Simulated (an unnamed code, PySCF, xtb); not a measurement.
Gas-phase reaction in SMILES: C1CC12CC2 -> C=C/C=C\C
Structures are relaxed separately at B3LYP-D3(BJ)/def2-TZVP in the unnamed code, one conformer each, not searched for the lowest. Unstable Hartree-Fock reference: C=C/C=C\C.

Property: isomerisation energy (electronic energy difference), in kcal/mol. Cores are frozen in the correlated levels unless marked. Spin-orbit coupling is left out. Non-relativistic. Basis-set limits of correlation are two-point, X^-3; Hartree-Fock from the larger set. [CCSD(T)-MP2]/basis is that difference in the basis named.

| level | program | isomerisation energy (kcal/mol) | minus last row |
|---|---|---|---|
| GFN1-xTB | xtb | 0.1 | 24.0 |
| HF/6-31G | unnamed code | -33.7 | -9.8 |
| HF/cc-pVQZ | unnamed code | -27.6 | -3.7 |
| PBE/def2-TZVPD | unnamed code | -19.6 | 4.3 |
| BLYP-D3(BJ)/def2-TZVPD | unnamed code + dftd3 | -30.8 | -6.9 |
| revPBE-D4/def2-TZVPD | unnamed code + dftd4 | -20.9 | 3.0 |
| B97M-V/def2-TZVPD | unnamed code | -21.4 | 2.5 |
| PBE0/def2-TZVPD | unnamed code | -16.6 | 7.3 |
| r2SCANh-D4/def2-TZVPD | unnamed code + dftd4 | -19.5 | 4.4 |
| M06-2X/def2-TZVPD | PySCF | -16.5 | 7.4 |
| CAM-B3LYP-D3(BJ)/def2-TZVPD | unnamed code + dftd3 | -22.7 | 1.2 |
| CAM-B3LYP/def2-TZVPD | unnamed code | -22.5 | 1.4 |
| wB97X-V/def2-TZVPD | unnamed code | -15.7 | 8.2 |
| wB97X/def2-TZVPD | unnamed code | -15.9 | 8.0 |
| B2PLYP-D3(BJ)/def2-TZVPD | unnamed code + dftd3 | -25.4 | -1.5 |
| MP2/6-31G | unnamed code | -31.2 | -7.3 |
| MP2/cc-pVDZ | unnamed code | -19.3 | 4.6 |
| CCSD/6-31G | unnamed code | -34.6 | -10.7 |
| CCSD/cc-pVTZ | unnamed code | -22.8 | 1.1 |
| CCSD(T)/cc-pVDZ | unnamed code | -24.2 | -0.3 |
| RI-MP2/CBS(cc-pVTZ,cc-pVQZ)+[CCSD(T)-MP2]/cc-pVTZ | unnamed code | -23.9 | 0.0 |
